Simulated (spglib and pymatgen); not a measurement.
Space group Pm (No. 6); a = 5.402 Å, b = 7.724 Å, c = 5.533 Å, α = γ = 90.00°, β = 90.20°

```json
[
 {"atom": "Ca", "site": "1b", "symmetry": "m", "x": "0.4909", "y": "0.5000", "z": "0.4528"},
 {"atom": "Ca", "site": "1a", "symmetry": "m", "x": "0.9918", "y": "0.0000", "z": "0.0468"},
 {"atom": "Ca", "site": "1a", "symmetry": "m", "x": "0.5092", "y": "0.0000", "z": "0.5461"},
 {"atom": "Y", "site": "1b", "symmetry": "m", "x": "0.0079", "y": "0.5000", "z": "0.9448"},
 {"atom": "Ti", "site": "2c", "symmetry": "1", "x": "0.9987", "y": "0.2480", "z": "0.4989"},
 {"atom": "Ti", "site": "2c", "symmetry": "1", "x": "0.5017", "y": "0.2477", "z": "0.0008"},
 {"atom": "O", "site": "1b", "symmetry": "m", "x": "0.5912", "y": "0.5000", "z": "0.0211"},
 {"atom": "O", "site": "1b", "symmetry": "m", "x": "0.9214", "y": "0.5000", "z": "0.5282"},
 {"atom": "O", "site": "1a", "symmetry": "m", "x": "0.4227", "y": "0.0000", "z": "0.9784"},
 {"atom": "O", "site": "1a", "symmetry": "m", "x": "0.0800", "y": "0.0000", "z": "0.4782"},
 {"atom": "O", "site": "2c", "symmetry": "1", "x": "0.7998", "y": "0.2128", "z": "0.7980"},
 {"atom": "O", "site": "2c", "symmetry": "1", "x": "0.7023", "y": "0.2089", "z": "0.2959"},
 {"atom": "O", "site": "2c", "symmetry": "1", "x": "0.1975", "y": "0.2973", "z": "0.1988"},
 {"atom": "O", "site": "2c", "symmetry": "1", "x": "0.2924", "y": "0.2957", "z": "0.7095"}
]
```

Question: Decompose the zone-centre vibrations into irreducible representations and say which are IR or Raman active.

Answer: Point group m, 20 atoms in the primitive cell, 60 modes. Γ = 34A' + 26A''. Acoustic: 2A' + A''. IR active: 32A' + 25A''. Raman active: 32A' + 25A''. Silent: none. (Labels as in phonopy's character tables, standard setting.)

The structure is the DFT-relaxed one (GGA, GGA+U or r2SCAN) of Materials Project entry mp-1227620. Analysis: spglib and pymatgen, 0.01 Å.
